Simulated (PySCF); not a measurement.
Mg(GeH3)(OSiH3) (GeH₆MgOSi), SMILES [SiH3][O][Mg][GeH3].

Coordinates come from a B3LYP-D3(BJ)/def2-SVP optimisation. The structure was generated by enumeration; whether it is a known compound was not checked. Other conformers were not sampled.

Two levels are set side by side: PBE/def2-TZVP (PySCF) and CAM-B3LYP/def2-TZVP (PySCF). Same geometry, gas phase. Differences are taken from unrounded values.

| quantity | CAM-B3LYP | PBE | PBE minus CAM-B3LYP |
|---|---|---|---|
| orbital gap (eV) | 8.18 | 4.51 | -3.67 |
| highest occupied level (eV) | -8.72 | -6.54 | 2.18 |
| lowest empty level (eV) | -0.54 | -2.03 | -1.48 |
| dipole moment (D) | 0.91 | 1.24 | 0.33 |
| mean polarisability (bohr³) | 90.7 | 97.9 | 7.2 |

Without exact exchange PBE keeps part of each electron's self-repulsion, which lifts occupied levels and narrows the gap. Loosely held outer electrons make PBE densities more polarisable. Differences between two approximate levels are no errors against the true value.

Rough cost on one machine, each run with all the roots and properties that it gave: CAM-B3LYP against PBE within a factor of 2.
